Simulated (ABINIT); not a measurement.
ABINIT 10.0.3, DFT, PBE, plane waves, JTH v2.0 PBE PAW: LaAlH6, atoms displaced (from the phase in space group 166, mp-1079283) (H6AlLa), 8 atoms. Basis and mesh were picked for this test and aren't claimed converged.

```yaml
cell: 4.31, 4.31, 4.31 Å; 98.3, 98.3, 98.3°
distance_to_the_nearest_atom: 1.67 to 2.39 Å
task: scf
ecut: 25 Ha
pawecutdg: 50 Ha
nband: 16
k mesh (ngkpt): 4×4×4
shiftk: 0×0×0
nstep: 100
tolvrs: 1e-09
occopt: 7
tsmear: 0.002 Ha
prtwf: 0
prtden: 0
paral_kgb: 1
ranks over k-points and spins (np_spkpt): 2
ranks over bands (npband): 1
ranks over FFT planes (npfft): 1
bands a rank in one block (bandpp): 16
wfoptalg: 114
nline: 4 (default)
kptopt: 1 (default)
k-points after symmetry: 36
bands: 16
symmetry_operations: 1
```

Settings of this run: diemac = 12, dielng = 1.07748, npulayit = 7, diemix = 0.2, iscf = 17, iprcel = 0; 2 ranks.

```tsv
iteration	deltaE (Ha)	residm	nres2
1	-3.776E+01	6.157E-04	2.529E+01
2	2.087E-02	5.364E-05	1.547E+01
3	3.187E-02	1.145E-03	3.597E-01
4	-7.215E-04	4.147E-05	3.049E-01
5	2.391E-04	2.522E-05	8.246E-02
6	2.487E-04	7.684E-05	1.429E-03
7	7.701E-07	3.634E-04	4.768E-04
8	-4.354E-08	2.367E-05	5.152E-05
9	-2.232E-07	6.119E-05	2.738E-05
10	6.065E-08	1.794E-05	1.142E-06
11	-1.787E-08	1.073E-05	2.663E-07
12	-1.094E-08	5.504E-06	1.559E-07
13	-7.047E-09	5.696E-06	9.467E-08
14	-4.471E-09	1.209E-06	6.098E-08
15	-2.875E-09	2.518E-06	3.910E-08
16	-1.845E-09	8.844E-07	2.514E-08
17	-1.169E-09	3.739E-06	1.623E-08
18	-7.507E-10	1.011E-06	1.053E-08
19	-4.702E-10	3.041E-06	6.699E-09
20	-3.084E-10	1.014E-06	4.339E-09
21	-1.977E-10	2.367E-06	2.798E-09
22	-1.279E-10	9.750E-07	1.800E-09
23	-9.005E-11	4.049E-06	1.108E-09
24	-5.141E-11	6.111E-07	7.144E-10
```

It converged after 24 SCF iterations.

The cycle is slow. Which setting should be changed?

This is not unique; one that fits is diemix = 0.7 (default) (10 SCF iterations), all else kept. The first change moves the result by: energy under 0.001 meV/atom, forces (largest component) 0.0026 meV/Å, pressure under 0.001 GPa. Counts are of single runs.
